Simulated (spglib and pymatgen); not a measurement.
```cif
data_As4Co4V4
_chemical_formula_sum 'V4 Co4 As4'
_space_group_name_H-M_alt 'Pnma'
_space_group_IT_number 62
_space_group_name_Hall '-P 2ac 2n'
_cell_length_a 5.99658
_cell_length_b 3.72938
_cell_length_c 6.88112
_cell_angle_alpha 90.000
_cell_angle_beta 90.000
_cell_angle_gamma 90.000
loop_
_atom_site_label
_atom_site_type_symbol
_atom_site_symmetry_multiplicity
_atom_site_Wyckoff_symbol
_atom_site_fract_x
_atom_site_fract_y
_atom_site_fract_z
_atom_site_occupancy
V1 V 4 c 0.02630 0.75000 0.32224 1
Co1 Co 4 c 0.35835 0.25000 0.44241 1
As1 As 4 c 0.24078 0.25000 0.12439 1
```

Problem. Compute the powder pattern for Cu Kα radiation (λ = 1.54184 Å).

Solution. Simulated powder pattern, Cu Kα, λ = 1.54184 Å (kinematic, ideal powder, no thermal factors, no anomalous dispersion; the 30 strongest lines at most, above 1 %, up to 2θ = 90°):

| 2θ (°) | d (Å) | I/Imax (%) | hkl |
|---|---|---|---|
| 19.64 | 4.521 | 10 | (101) |
| 27.20 | 3.279 | 14 | (011) |
| 29.80 | 2.998 | 10 | (200) |
| 29.94 | 2.984 | 17 | (102) |
| 38.53 | 2.337 | 27 | (210) |
| 38.64 | 2.330 | 55 | (112) |
| 39.88 | 2.260 | 8.0 | (202) |
| 40.78 | 2.213 | 100 | (211) |
| 42.18 | 2.142 | 18 | (103) |
| 46.48 | 1.954 | 48 | (013) |
| 47.01 | 1.933 | 8.0 | (212) |
| 47.36 | 1.920 | 20 | (301) |
| 48.84 | 1.865 | 51 | (020) |
| 49.04 | 1.858 | 40 | (113) |
| 50.07 | 1.822 | 6.6 | (203) |
| 52.98 | 1.728 | 29 | (302) |
| 53.25 | 1.720 | 7.4 | (004) |
| 53.71 | 1.707 | 21 | (311) |
| 56.19 | 1.637 | 12 | (213) |
| 58.35 | 1.581 | 5.5 | (122) |
| 62.22 | 1.492 | 5.8 | (204) |
| 66.47 | 1.407 | 7.9 | (123) |
| 70.39 | 1.337 | 11 | (321) |
| 74.92 | 1.268 | 20 | (322) |
| 77.56 | 1.231 | 12 | (314) |
| 81.10 | 1.186 | 6.2 | (215) |
| 85.78 | 1.133 | 11 | (231) |
| 86.37 | 1.126 | 7.6 | (106) |
| 86.39 | 1.126 | 16 | (511) |
| 89.72 | 1.093 | 6.8 | (033) |

Structure: Materials Project mp-1207799, relaxed with DFT. Analysis: spglib and pymatgen, 0.01 Å.
